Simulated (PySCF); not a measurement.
Gas-phase reaction: H₃SiOCH₃ + C₃H₄ (cyclic) → SiO + C₄H₁₀ (isobutane)

Method: PySCF energies plus ideal-gas RRHO corrections (1 bar). † marks an energy on the PBE0/def2-TZVP geometry and frequencies. MP2 freezes the core. All species are closed-shell singlets. B3LYP is the form with VWN-RPA correlation. MP2 isn't extrapolated to the basis-set limit; its ΔH°(298 K) is -279.9 kJ in def2-SVP and -273.7 kJ in def2-TZVPP. The harmonic model lacks anharmonicity and excited electronic states, which grow with temperature; levels with a mode under 35 cm⁻¹ are left out. Internal rotation in H₃SiOCH₃, C₄H₁₀ (isobutane) is treated as a harmonic vibration of one conformer, which makes the entropy rough.

ΔH° and ΔS° at 298 K: B3LYP/def2-TZVP† -246 kJ, -37 J/K; M06-2X/def2-TZVP† -231 kJ, -37 J/K; MP2/def2-TZVPP† -274 kJ, -37 J/K.

### Question
With the heat capacities included, give log10 K (1 bar) at 600, 800, 1400, 2000, 2500 K from B3LYP/def2-TZVP†, M06-2X/def2-TZVP†, MP2/def2-TZVPP†.

### Answer
```
T (K)  B3LYP/def2-TZVP†  M06-2X/def2-TZVP†  MP2/def2-TZVPP†
-----  ----------------  -----------------  ---------------
600                19.4               18.2             21.8
800                14.0               13.1             15.8
1400                7.0                6.4              8.0
2000                4.1                3.7              4.8
2500                2.8                2.5              3.4
```
